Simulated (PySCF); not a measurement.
Gas-phase reaction: Si2N + 2 SiF4 → N + 4 SiF2

Method: PySCF energies plus ideal-gas RRHO corrections (1 bar). Table values come from the NASA 1993 polynomials. After a fit of one offset per element over all species, the range-separated, M06-2X, PBE0/def2-QZVP and CCSD(T)/def2-TZVPP enthalpies, where run, lie to one side of the table for Si2N (-17 kJ/mol), SiF2 (-43 kJ/mol): a fault of the table's entry, another state or a shared error of the levels is possible; this was not checked at source. † marks an energy on the PBE0/def2-TZVP geometry and frequencies. Open shells (unrestricted): Si2N (multiplicity 2), N (multiplicity 4); the rest are closed-shell singlets. Spin-orbit splitting is ignored; it lowers the true energy and changes the entropy of Si2N. For this reaction the table lies outside the span of B3LYP, M06-2X, PBE0, r2SCAN, ωB97M-V, ωB97X-V in their largest bases here; which side is off was not settled. The table's entry may be an old estimate for Si2N, SiF2 (not checked at source).

BLYP/def2-TZVP† gives ΔH°(298 K) = 716.1 kJ.

Q: What does PBE0/def2-SVP† give, and where does the table lie?

A: PBE0/def2-SVP†: 757.9 kJ. Table: 953.7 kJ.
